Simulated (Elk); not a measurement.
# Mn3GeP: which magnetic order is lowest

Does Mn3GeP prefer parallel or opposed moments, or none?

Calculated with Elk 11.2.3 (patched build); PBEsol; all-electron APW+lo, Dirac cores, scalar-relativistic bands.

### 1. Set-up

It takes space group Pm-3m (No. 221, cubic). The conventional cell has a = 4.052 Å, b = 4.052 Å, c = 4.052 Å, α = 90.00°, β = 90.00°, γ = 90.00°. Mn has 2 P at 2.03 Å and 8 Mn at 2.87 Å and 4 Ge at 2.87 Å nearest. Ge has 12 Mn at 2.87 Å nearest. P has 6 Mn at 2.03 Å nearest. invented: Mn3SnN (Pm-3m) with Ge for Sn, P for N. Farther neighbours are not listed.

The cell is a made-up one and need not be a known phase.

The settings of this session are not all sound (see the inputs), so it shows what such settings give, not the properties of the crystal.

### 2. Start 1: ferro +++

The parallel start comes first: it fits the smallest cell, keeps the most symmetry and shows whether parallel moments form.

The last three numbers of an atom's line are a seed field in its sphere. It points against the wanted moment and shrinks by the factor reducebf each loop.

File elk.in:

```
tasks
  0
  33
  73

xctype
  22

rgkmax
  8.5

nempty
  12

swidth
  0.012

reducebf
  0.5

epsengy
  1e-05

maxscl
  100

lmaxi
  3

spinpol
  .true.

sppath
  './'

avec
  7.65764835769 0.00000000000 0.00000000000
  0.00000000000 7.65764835769 0.00000000000
  0.00000000000 0.00000000000 7.65764835769

atoms
  3
  'Mn.in'
  3
  0.0000000000 0.5000000000 0.5000000000   0.000000 0.000000 -0.105000
  0.5000000000 0.0000000000 0.5000000000   0.000000 0.000000 -0.105000
  0.5000000000 0.5000000000 0.0000000000   0.000000 0.000000 -0.105000
  'Ge.in'
  1
  0.0000000000 0.0000000000 0.0000000000   0.000000 0.000000 0.000000
  'P.in'
  1
  0.5000000000 0.5000000000 0.5000000000   0.000000 0.000000 0.000000

ngridk
  6 6 6

plot3d
  0 0 0
  1 0 0
  0 1 0
  0 0 1
  21 21 21
```

Run with:

```bash
> OMP_NUM_THREADS=4 elk
```

Numbers of over 12 decimals in the logs are rounded to 6 here.

The log of the run:

```text
Warning(linengy): could not find 1 linearisation energies in s.c. loop 1
Warning(linengy): could not find 1 linearisation energies in s.c. loop 2
Warning(linengy): could not find 1 linearisation energies in s.c. loop 3
Warning(linengy): could not find 1 linearisation energies in s.c. loop 4
Warning(linengy): could not find 1 linearisation energies in s.c. loop 5
Warning(linengy): could not find 1 linearisation energies in s.c. loop 6
Warning(linengy): could not find 1 linearisation energies in s.c. loop 7
Warning(linengy): could not find 1 linearisation energies in s.c. loop 8
Warning(linengy): could not find 1 linearisation energies in s.c. loop 9
Warning(linengy): could not find 1 linearisation energies in s.c. loop 10
Warning(linengy): could not find 1 linearisation energies in s.c. loop 11
Warning(linengy): could not find 1 linearisation energies in s.c. loop 12
Warning(linengy): could not find 1 linearisation energies in s.c. loop 13
Warning(linengy): could not find 1 linearisation energies in s.c. loop 14
Warning(linengy): could not find 1 linearisation energies in s.c. loop 15
Warning(linengy): could not find 1 linearisation energies in s.c. loop 16
Warning(linengy): could not find 1 linearisation energies in s.c. loop 17
Warning(linengy): could not find 1 linearisation energies in s.c. loop 18
Warning(linengy): could not find 1 linearisation energies in s.c. loop 19
Warning(linengy): could not find 1 linearisation energies in s.c. loop 20
Warning(linengy): could not find 1 linearisation energies in s.c. loop 21
Warning(linengy): could not find 1 linearisation energies in s.c. loop 22
Warning(linengy): could not find 1 linearisation energies in s.c. loop 23
Warning(linengy): could not find 1 linearisation energies in s.c. loop 24
Warning(linengy): could not find 1 linearisation energies in s.c. loop 25
Warning(gndstate): core states of species 2 leak from the muffin-tin :   0.3319940299E-03
Warning(gndstate): core states of species 3 leak from the muffin-tin :   0.3346775030E-02

--- INFO.OUT ---
┌─────────────────────────┐
│ Elk code version 11.2.3 │
└─────────────────────────┘

All units are atomic (Hartree, Bohr, etc.)

┌─────────────────────────────────────────────────┐
│ Ground-state run starting from atomic densities │
└─────────────────────────────────────────────────┘

Lattice vectors :
   7.657648358       0.000000000       0.000000000
   0.000000000       7.657648358       0.000000000
   0.000000000       0.000000000       7.657648358

Reciprocal lattice vectors :
  0.8205110778       0.000000000       0.000000000
   0.000000000      0.8205110778       0.000000000
   0.000000000       0.000000000      0.8205110778

Unit cell volume      :    449.0412710
Brillouin zone volume :   0.5523995888

Muffin-tin inner radius fraction :   0.1000000000E-01

Nuclei treated as point charges

Species : 1 (Mn)
 parameters loaded from : Mn.in
 name : manganese
 nuclear charge    :   -25.00000000
 electronic charge :    25.00000000
 atomic mass :    100145.9370
 muffin-tin radius :    1.971560441
 number of radial points in muffin-tin :    993
 inner part over the whole radius :   0.9913408514E-02
 number on inner part of muffin-tin    :    696
 approximate nuclear radius :   0.7074591925E-04
 number of mesh points to nuclear radius :    334
 atomic positions (lattice), magnetic fields (Cartesian) :
  1 :   0.00000000  0.50000000  0.50000000    0.00000000  0.00000000 -0.10500000
  2 :   0.50000000  0.00000000  0.50000000    0.00000000  0.00000000 -0.10500000
  3 :   0.50000000  0.50000000  0.00000000    0.00000000  0.00000000 -0.10500000

Species : 2 (Ge)
 parameters loaded from : Ge.in
 name : germanium
 nuclear charge    :   -32.00000000
 electronic charge :    32.00000000
 atomic mass :    132414.6196
 muffin-tin radius :    2.400000000
 number of radial points in muffin-tin :    993
 inner part over the whole radius :   0.9906635991E-02
 number on inner part of muffin-tin    :    702
 approximate nuclear radius :   0.7637961215E-04
 number of mesh points to nuclear radius :    340
 atomic positions (lattice), magnetic fields (Cartesian) :
  1 :   0.00000000  0.00000000  0.00000000    0.00000000  0.00000000  0.00000000

Species : 3 (P)
 parameters loaded from : P.in
 name : phosphorus
 nuclear charge    :   -15.00000000
 electronic charge :    15.00000000
 atomic mass :    56461.71230
 muffin-tin radius :    1.807263738
 number of radial points in muffin-tin :    793
 inner part over the whole radius :   0.9821333785E-02
 number on inner part of muffin-tin    :    550
 approximate nuclear radius :   0.6081821256E-04
 number of mesh points to nuclear radius :    252
 atomic positions (lattice), magnetic fields (Cartesian) :
  1 :   0.50000000  0.50000000  0.50000000    0.00000000  0.00000000  0.00000000

Total number of atoms per unit cell :    5
Total muffin-tin volume :    178.9348728
 ratio of muffin-tin to unit cell volume :   0.3984820202

Spin treatment :
 spin-polarised
 global magnetic field (Cartesian) :    0.000000000       0.000000000       0.000000000
 collinear magnetisation in z-direction

Number of Bravais lattice symmetries :   48
Number of crystal symmetries         :   48
Crystal has inversion symmetry
Real symmetric eigensolver will be used

k-point grid :      6     6     6
k-point offset :    0.000000000       0.000000000       0.000000000
k-point set is reduced with full crystal symmetry group
Total number of k-points :       20

Muffin-tin radius times maximum |G+k| :    8.500000000
 using average radius
Maximum |G+k| for APW functions       :    4.198797735
Maximum (1/2)|G+k|²                   :    8.814951211
Maximum |G| for potential and density :    12.00000000
Constant for pseudocharge density :    7
 order of it for each species :   14  14  14
 order of it for pair densities of each species (exact exchange by exxq0 0: 14) :   14  14  12
Radial integration step length :    1

G-vector grid sizes :     30    30    30
Number of G-vectors :    13133

Maximum angular momentum used for
 APW functions            :    8
 outer part of muffin-tin :    6
 inner part of muffin-tin :    3

Total nuclear charge    :   -122.0000000
Total core charge       :    58.00000000
Total valence charge    :    64.00000000
Total excess charge     :    0.000000000
Total electronic charge :    122.0000000

Effective Wigner radius, rₛ :   0.9578097924

Number of empty states         :     60
Total number of valence states :    186
Total number of core states    :     58

Third-order local-orbitals added for an l without core states : T
Total number of local-orbitals :     94

Exchange-correlation functional :     22     0     0
 PBEsol, Phys. Rev. Lett. 100, 136406 (2008)
[...]
species : 3 (P)
   atom 1                    :  -0.7385735002E-01
 total in muffin-tins        :    5.572734159
 total moment                :    5.760223493

┌─────────────────┐
│ Loop number : 2 │
└─────────────────┘

Energies :
 Fermi                       :     0.257951
 sum of occupied eigenvalues :     -3411.2261396054
 electron kinetic            :      5996.3458709228
 core electron kinetic       :      5474.6950066747
 Coulomb                     :     -11656.758531289
 Coulomb potential           :     -9063.6446792710
 nuclear-nuclear             :     -968.31181988536
 electron-nuclear            :     -12339.401162594
 Hartree                     :      1650.9544511898
 Madelung                    :     -7124.9361916537
 xc potential                :     -343.68863609320
 xc effective B-field        :    -0.237162
 external B-field            :      0.000000
 exchange                    :     -248.43532293516
 correlation                 :     -6.435413
 electron entropic           :    -0.64000158184251E-01
 total energy                :     -5915.3473969572
 (external B-field energy excluded from total)

Density of states at Fermi energy :    137.2281780
 (states/Hartree/unit cell)

Estimated indirect band gap :   0.7151386679E-03
 from k-point 12 to k-point 3
Estimated direct band gap   :   0.2008712729E-02
 at k-point 6

Charges :
 core                        :    58.00000000
 valence                     :    64.00000000
 interstitial                :    9.662637398
 muffin-tins (core leakage)
  species : 1 (Mn)
   atom 1                    :    23.15539832     ( -0.2123760527E-06)
   atom 2                    :    23.15539832     ( -0.2123760527E-06)
   atom 3                    :    23.15539832     ( -0.2123760527E-06)
  species : 2 (Ge)
   atom 1                    :    29.82459094     (  0.3552454966E-03)
  species : 3 (P)
   atom 1                    :    13.04657671     (  0.3441489317E-02)
 total in muffin-tins        :    112.3373626
 total calculated charge     :    121.9960849
 total charge                :    122.0000000
 error                       :   0.3915078947E-02

Moments :
 interstitial                :   0.1891264265
 muffin-tins
  species : 1 (Mn)
   atom 1                    :    1.908173572
   atom 2                    :    1.908173572
   atom 3                    :    1.908173572
  species : 2 (Ge)
   atom 1                    :  -0.8241769652E-01
  species : 3 (P)
   atom 1                    :  -0.7409835265E-01
 total in muffin-tins        :    5.568004667
 total moment                :    5.757131094

RMS change in Kohn-Sham potential (target) :    5.467793636     (  0.1000000000E-05)
Absolute change in total energy (target)   :    2.187801439     (  0.1000000000E-04)

[... loops 3 to 23 left out ...]

┌──────────────────┐
│ Loop number : 24 │
└──────────────────┘

Energies :
 Fermi                       :     0.380165
 sum of occupied eigenvalues :     -3399.4982081584
 electron kinetic            :      6000.2773802404
 core electron kinetic       :      5475.9850822867
 Coulomb                     :     -11657.313361982
 Coulomb potential           :     -9066.3069946960
 nuclear-nuclear             :     -968.31181988536
 electron-nuclear            :     -12337.743257221
 Hartree                     :      1648.7417151242
 Madelung                    :     -7124.1598646340
 xc potential                :     -333.38832701289
 xc effective B-field        :    -0.80263654490794E-01
 external B-field            :      0.000000
 exchange                    :     -248.16106310653
 correlation                 :     -6.443362
 electron entropic           :    -0.74243659600472E-01
 total energy                :     -5911.7146508861
 (external B-field energy excluded from total)

Density of states at Fermi energy :    154.6483859
 (states/Hartree/unit cell)

Estimated indirect band gap :   0.1243904358E-02
 from k-point 3 to k-point 5
Estimated direct band gap   :   0.3583279249E-02
 at k-point 14

Charges :
 core                        :    58.00000000
 valence                     :    64.00000000
 interstitial                :    9.885837469
 muffin-tins (core leakage)
  species : 1 (Mn)
   atom 1                    :    23.04633721     ( -0.2123997991E-06)
   atom 2                    :    23.04633721     ( -0.2123997991E-06)
   atom 3                    :    23.04633721     ( -0.2123997991E-06)
  species : 2 (Ge)
   atom 1                    :    30.36495045     (  0.3319939605E-03)
  species : 3 (P)
   atom 1                    :    12.61020046     (  0.3346774842E-02)
 total in muffin-tins        :    112.1141625
 total calculated charge     :    121.9961801
 total charge                :    122.0000000
 error                       :   0.3819949821E-02

Moments :
 interstitial                :   0.1762708100
 muffin-tins
  species : 1 (Mn)
   atom 1                    :    1.069982774
   atom 2                    :    1.069982774
   atom 3                    :    1.069982774
  species : 2 (Ge)
   atom 1                    :  -0.5965716248E-01
  species : 3 (P)
   atom 1                    :  -0.4887619530E-01
 total in muffin-tins        :    3.101414964
 total moment                :    3.277685774

RMS change in Kohn-Sham potential (target) :   0.1571701901E-06 (  0.1000000000E-05)
Absolute change in total energy (target)   :   0.2550305908E-05 (  0.1000000000E-04)

Convergence targets achieved

┌──────────────────┐
│ Loop number : 25 │
└──────────────────┘

Energies :
 Fermi                       :     0.380165
 sum of occupied eigenvalues :     -3399.4981814479
 electron kinetic            :      6000.2773962995
 core electron kinetic       :      5475.9850842778
 Coulomb                     :     -11657.313369674
 Coulomb potential           :     -9066.3069823420
 nuclear-nuclear             :     -968.31181988536
 electron-nuclear            :     -12337.743284677
 Hartree                     :      1648.7417348882
 Madelung                    :     -7124.1598785028
 xc potential                :     -333.38832074970
 xc effective B-field        :    -0.80271427393753E-01
 external B-field            :      0.000000
 exchange                    :     -248.16106854649
 correlation                 :     -6.443362
 electron entropic           :    -0.74243078392112E-01
 total energy                :     -5911.7146468589
 (external B-field energy excluded from total)

Density of states at Fermi energy :    154.6473154
 (states/Hartree/unit cell)

Estimated indirect band gap :   0.1241608116E-02
 from k-point 3 to k-point 5
Estimated direct band gap   :   0.3585672166E-02
 at k-point 14

Charges :
 core                        :    58.00000000
 valence                     :    64.00000000
 interstitial                :    9.885835653
 muffin-tins (core leakage)
  species : 1 (Mn)
   atom 1                    :    23.04633721     ( -0.2124004901E-06)
   atom 2                    :    23.04633721     ( -0.2124004901E-06)
   atom 3                    :    23.04633721     ( -0.2124004901E-06)
  species : 2 (Ge)
   atom 1                    :    30.36495192     (  0.3319940299E-03)
  species : 3 (P)
   atom 1                    :    12.61020080     (  0.3346775030E-02)
 total in muffin-tins        :    112.1141643
 total calculated charge     :    121.9961800
 total charge                :    122.0000000
 error                       :   0.3819950850E-02

Moments :
 interstitial                :   0.1762790176
 muffin-tins
  species : 1 (Mn)
   atom 1                    :    1.070037907
   atom 2                    :    1.070037907
   atom 3                    :    1.070037907
  species : 2 (Ge)
   atom 1                    :  -0.5965993921E-01
  species : 3 (P)
   atom 1                    :  -0.4887902549E-01
 total in muffin-tins        :    3.101574757
 total moment                :    3.277853774

┌──────────────────────────────┐
│ Self-consistent loop stopped │
└──────────────────────────────┘

Warning : core states of species 2 leak from the muffin-tin :   0.3319940299E-03

Warning : core states of species 3 leak from the muffin-tin :   0.3346775030E-02

Wrote STATE.OUT
```

It took 3.9 min on 4 threads of Arm Neoverse V2, shared host; peak memory 0.51 GiB; 15 min of CPU time.

Spin moment in the muffin-tin sphere by atom:

| atom | spin moment in the muffin-tin sphere (μB) |
| --- | --- |
| Mn1 | 1.07 |
| Mn2 | 1.07 |
| Mn3 | 1.07 |
| Ge4 | -0.06 |
| P5 | -0.05 |

Read from the output:

| Property | Result |
| --- | --- |
| density of states at the Fermi level | 5.683 states/eV/cell |
| moment between the spheres | 0.1763 μB |
| magnetization | 3.278 μB |
| final state | ferromagnetic |

After 25 cycles the largest moment stands at 1.07 μB.

(Continued in part 2 of 2.)

[Logs and program files are shortened in this print: banners, set-up blocks, solver, clock and traceback lines can be left out without a mark of their own.]

[Logs are printed without paths, hosts, clocks, repeated set-up lines and the standing remarks that a program may print on its own settings, such as how far it seeks lower states.]

[Hosts, paths, dates, database ids (printed as entryN), source tags and the programs' standing remarks are cut or masked in the printed files.]

[Where a cell is said to come from a database of computed structures, the database is the Materials Project.]
